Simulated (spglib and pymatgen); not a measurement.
LaMoBrO₄ structure problem

```cif
data_Br4La4Mo4O16
_chemical_formula_sum 'La4 Mo4 Br4 O16'
_space_group_name_H-M_alt 'Pc'
_space_group_IT_number 7
_space_group_name_Hall 'P -2yc'
_cell_length_a 9.84092
_cell_length_b 5.86791
_cell_length_c 8.08462
_cell_angle_alpha 90.000
_cell_angle_beta 90.058
_cell_angle_gamma 90.000
loop_
_atom_site_label
_atom_site_type_symbol
_atom_site_symmetry_multiplicity
_atom_site_Wyckoff_symbol
_atom_site_fract_x
_atom_site_fract_y
_atom_site_fract_z
_atom_site_occupancy
La1 La 2 a 0.78720 0.04600 0.37690 1
La2 La 2 a 0.22360 0.54680 0.12590 1
Mo1 Mo 2 a 0.64530 0.49350 0.16130 1
Mo2 Mo 2 a 0.36540 0.00330 0.41160 1
Br1 Br 2 a 0.03270 0.00090 0.62410 1
Br2 Br 2 a 0.97770 0.49830 0.37400 1
O1 O 2 a 0.47130 0.49210 0.11960 1
O2 O 2 a 0.65620 0.43660 0.37520 1
O3 O 2 a 0.72850 0.23240 0.64780 1
O4 O 2 a 0.73270 0.23890 0.09700 1
O5 O 2 a 0.53940 0.01310 0.87220 1
O6 O 2 a 0.35400 0.06220 0.62520 1
O7 O 2 a 0.28180 0.26110 0.34590 1
O8 O 2 a 0.27860 0.73250 0.39760 1
```

### Question
Compute the powder pattern for neutron radiation (λ = 1.5401 Å).

### Answer
Simulated powder pattern, neutron, λ = 1.5401 Å (kinematic, ideal powder, no thermal factors, coherent scattering alone; the 30 strongest lines at most, above 1 %, up to 2θ = 90°):

```csv
2θ (°),d (Å),I/Imax (%),hkl
8.98,9.841,63,(100)
18.01,4.920,35,(200)
23.57,3.770,38,(210)
27.15,3.280,27,(300)
28.26,3.154,38,(-1 1 2)
28.28,3.153,37,(112)
30.43,2.934,44,(020)
31.20,2.863,35,(310)
35.59,2.520,34,(220)
38.47,2.337,39,(-3 1 2)
38.50,2.336,39,(312)
38.97,2.309,55,(-1 2 2)
38.98,2.308,56,(122)
39.68,2.269,58,(410)
44.79,2.021,100,(004)
48.75,1.866,30,(510)
52.75,1.733,19,(-1 3 2)
55.12,1.664,33,(024)
56.22,1.634,26,(520)
60.39,1.531,25,(430)
61.07,1.516,40,(-5 2 2)
61.11,1.515,41,(522)
61.33,1.510,25,(-4 1 4)
61.39,1.508,26,(414)
63.33,1.467,39,(040)
74.80,1.268,36,(720)
78.31,1.220,22,(-3 1 6)
78.37,1.219,22,(316)+(713)
78.66,1.215,19,(126)
80.87,1.187,42,(044)
```

The structure is the DFT-relaxed one (GGA, GGA+U or r2SCAN) of Materials Project entry mp-1194207. Analysis: spglib and pymatgen, 0.01 Å.
